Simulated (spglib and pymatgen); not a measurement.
## CeB2Ir2Rh: a form to analyse

```
CELL_PARAMETERS angstrom
      2.76196    -4.78205     0.00000
      2.76196     4.78205     0.00000
      0.00000     0.00000     3.13357
ATOMIC_POSITIONS crystal
  Ce 0.50000 0.50000 0.00000
  B  0.16696 0.83304 0.00000
  B  0.83304 0.16696 0.00000
  Ir 0.00000 0.50000 0.50000
  Ir 0.50000 0.00000 0.50000
  Rh 0.00000 0.00000 0.50000
```

Give the reciprocal lattice vectors (with 2π) and the volume of the Brillouin zone.

rows in 1/Å:
```
 1.1375  -0.6570   0.0000
 1.1375   0.6570   0.0000
 0.0000   0.0000   2.0051
```

Zone volume 2.997 Å⁻³.

Reduce the Γ-centred 9×9×14 Monkhorst–Pack mesh by symmetry and time reversal: how many points are left?

200 of 1134.

Structure: Materials Project mp-1226636, relaxed with DFT. By spglib and pymatgen, symprec 0.01 Å.
